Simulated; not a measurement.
A user runs the unnamed code on NaBr (Fm-3m, 2 atoms in the cell) and asks whether the run is sound. The aim is a self-consistent single point with DFT, PBE, plane waves, default PAW files.

Cell that was meant: a = 4.2816 Å, b = 4.2816 Å, c = 4.2816 Å, α = 60.00°, β = 60.00°, γ = 60.00°.

Part of the input:

Input for the unnamed code:
```yaml
  atoms:
    - { symbol: Na, position: [0.000000, 0.000000, 0.000000] }
    - { symbol: Br, position: [0.500000, 0.500000, 0.500000] }
basis:
  ecutrho_ratio: 1
kpoints:
  mp_grid: { grid: [9, 9, 9] }
hamiltonian:
```

Log, with long lists cut:

```
WARN basis.ecutwfc = 420 eV, the default
WARN basis.ecutrho_ratio = 1 (ecutrho = 420 eV) is below the records' recommended cutoff
   [... lines left out ...]
Symmetry: 48 space group operations
Space group: Fm-3m (ITA 225), of the structure as read, at distance tolerance 3.8e-5 Å
k-points: 35 of 729
Initial density: superposition of atomic densities (neutral atoms: chi_scale 0, normalization atom), corrected by the library's trained network
Initial wavefunctions: pseudopotential atomic-orbital guess
Eigensolver: davidson
Functional: x = pbe(κ = 0.804, μ = 0.2195149727645171), c = pbe(β = 0.06672455060314922)
SCF iter   1: F=—  HF=-4272.826808 eV  |F-HF|=—  |Δ(HF+E_count)|=         —  Δρ=1.31e-3  dr2=1.18e-3  ethr=1.77e-3  ⟨swp⟩=6.0  Hψ=2555  notcnv=0
all-band conjugate gradients solve this SCF's bands
preconditioner: auto → none
SCF iter   2: F=—  HF=-4272.827488 eV  |F-HF|=—  |Δ(HF+E_count)|=   6.80e-4  Δρ=1.10e-3  dr2=9.19e-4  ethr=7.35e-6  ⟨swp⟩=2.7  Hψ=963  notcnv=0
   [... lines left out ...]
SCF iter   5: F=—  HF=-4272.827885 eV  |F-HF|=—  |Δ(HF+E_count)|=   5.79e-4  Δρ=2.14e-4  dr2=4.88e-5  ethr=1.62e-7  ⟨swp⟩=2.0  Hψ=700  notcnv=0
SCF iter   6: F=—  HF=-4272.827876 eV  |F-HF|=—  |Δ(HF+E_count)|=   9.57e-6  Δρ=1.31e-4  dr2=1.90e-5  ethr=1.62e-7  ⟨swp⟩=1.6  Hψ=501  notcnv=0
SCF iter   7: F=—  HF=-4272.827870 eV  |F-HF|=—  |Δ(HF+E_count)|=   5.66e-6  Δρ=5.71e-5  dr2=3.54e-6  ethr=1.19e-7  ⟨swp⟩=2.0  Hψ=545  notcnv=0
SCF iter   8: F=-4272.827869 eV  HF=-4272.827869 eV  |F-HF|=3.07e-8  |Δ(HF+E_count)|=   1.28e-6  Δρ=6.10e-6  dr2=4.02e-8  ethr=6.25e-10  ⟨swp⟩=3.6  Hψ=1699  notcnv=0
SCF 1 converged in 8 iterations: F = -4272.827869 eV  dr2 = 4.02e-8
Free energy (F): -4272.827869 eV
Internal energy: -4272.827869 eV  (E = F + TS)
E sigma→0 (E₀):  -4272.827869 eV
Fermi energy:    3.173736 eV
--- Forces (eV/Å), atoms counted from 1 ---
  atom   1  Na     0.00000000    -0.00000000    -0.00000000
  atom   2  Br    -0.00000000    -0.00000000     0.00000000
--- Stress (GPa, compression-positive) ---
        0.455776      -0.000000      -0.000000
        0.000000       0.455776      -0.000000
       -0.000000       0.000000       0.455776
  P = ⅓ Tr σ = 0.4558 GPa (4.558 kbar)
  The stress holds the Pulay correction, which leaves out the density cutoff's part. Without it, at fixed plane waves, as pw.x and ABINIT print it …
settings of this run that can trade accuracy for cost: basis.ecutrho_ratio < 4. Do not mix this run's numbers with those of runs without the same settings …
```

Problem. Is this run sound? If not, what is wrong?

Solution. The run is not sound. The fault is a density cutoff or grid that is too coarse. The density and potential grid has to resolve products of orbitals and any augmentation charge. To fix it, restore the density cutoff. The run converged in 8 iterations without an error; against the sound input the free energy drops by 32.1 meV/atom, the pressure goes from -0.18 to 0.46 GPa and the gap on the mesh goes from 4.039 to 4.058 eV. The full log also holds (shortened here): “WARN basis.ecutrho_ratio = 1 (ecutrho = 420 eV) is below the records' recommended cutoff”. At a fixed set of plane waves, without the program's Pulay estimate, the pressure is 0.40 GPa against -0.19 GPa.

An input that runs soundly differs in these lines (not the only fix; some lines may just follow from the change or write a value another way):
```diff
-basis:
-  ecutrho_ratio: 1
```

With that input, the run converged in 8 iterations: free energy E − TS (on the zero of these files) -4272.7636 eV; top of the valence band (on the code's own zero) 1.13 eV; gap on the k-point mesh 4.04 eV; pressure -0.18 GPa (DFT, PBE, plane waves, default PAW files).

On the sound input: the starting cell comes from a database of computed structures (which also holds hypothetical and non-ambient phases and stackings), without a prior relaxation at this level. Its lattice was rescaled by a random factor within 2.5 % of one. The unnamed code's pressure includes its estimate of the finite-basis (Pulay) stress.
